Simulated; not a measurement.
Diatomic CoH, multiplicity 3 (the spin of the measured ground state). No spin–orbit coupling. Co is treated without relativity.

D_e counts from the fitted minimum to each atom's lowest state at the same level, without counterpoise.

Correlated levels freeze the inner cores; with def2 sets outer-core shells near the valence are correlated too.

The values were computed with Gaussian orbitals. Values without a source in brackets are computed.

PBE/def2-TZVPP gives 61.71 kcal/mol for the bond energy D_e.

How do the other levels lie against it? Give each less PBE: r2SCAN/def2-TZVPP, B3LYP/def2-TZVPP, wB97M-V/def2-TZVPP, CCSD(T)/def2-TZVPP.

r2SCAN/def2-TZVPP 0.59; B3LYP/def2-TZVPP -0.14; wB97M-V/def2-TZVPP -0.82; CCSD(T)/def2-TZVPP -12.50 kcal/mol. 1 of 4 lie above PBE; the widest gap is to CCSD(T)/def2-TZVPP.
